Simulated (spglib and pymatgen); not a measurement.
## Cs$_{3}$Sb$_{2}$I$_{9}$: one structure

This cell was written in a non-standard basis with a shifted origin.

```cif
data_Cs3I9Sb2
_chemical_formula_sum 'Cs3 I9 Sb2'
_space_group_name_H-M_alt 'P 1'
_space_group_IT_number 1
_cell_length_a 13.54327
_cell_length_b 8.51747
_cell_length_c 13.54327
_cell_angle_alpha 108.328
_cell_angle_beta 143.344
_cell_angle_gamma 51.030
loop_
_space_group_symop_operation_xyz
  'x, y, z'
loop_
_atom_site_label
_atom_site_type_symbol
_atom_site_fract_x
_atom_site_fract_y
_atom_site_fract_z
_atom_site_occupancy
Cs1 Cs 0.25975 0.67109 0.07711 1
Cs2 Cs 0.26914 0.99503 0.74377 1
Cs3 Cs 0.26444 0.33306 0.41044 1
I1 I 0.76002 0.50184 0.24262 1
I2 I 0.76886 0.16428 0.57826 1
I3 I 0.26540 0.16428 0.07480 1
I4 I 0.26444 0.83306 0.41044 1
I5 I 0.76886 0.66082 0.57826 1
I6 I 0.76444 0.83306 0.91044 1
I7 I 0.26348 0.50184 0.74608 1
I8 I 0.76444 0.33306 0.91044 1
I9 I 0.76002 0.00530 0.24262 1
Sb1 Sb 0.74301 0.18783 0.07711 1
Sb2 Sb 0.78588 0.47829 0.74377 1
```

Task: Determine the space group and list the independent atoms.

Result: Trigonal, point group -3m, Pearson symbol hP14; the primitive cell holds 14 atoms. Sites, in one of the equivalent choices of origin:

Space group P-3m1 (No. 164); a = b = 8.517 Å, c = 10.530 Å, α = β = 90.00°, γ = 120.00°

```tsv
atom	site	symmetry	x	y	z
Cs	1a	-3m.	0.0000	0.0000	0.0000
Cs	2d	3m.	0.3333	0.6667	0.3286
Sb	2d	3m.	0.6667	0.3333	0.1881
I	3e	.2/m.	0.0000	0.5000	0.0000
I	6i	.m.	0.3356	0.1678	0.3366
```

Structure: Materials Project mp-541014, relaxed with DFT. Worked out with spglib and pymatgen to 0.01 Å.
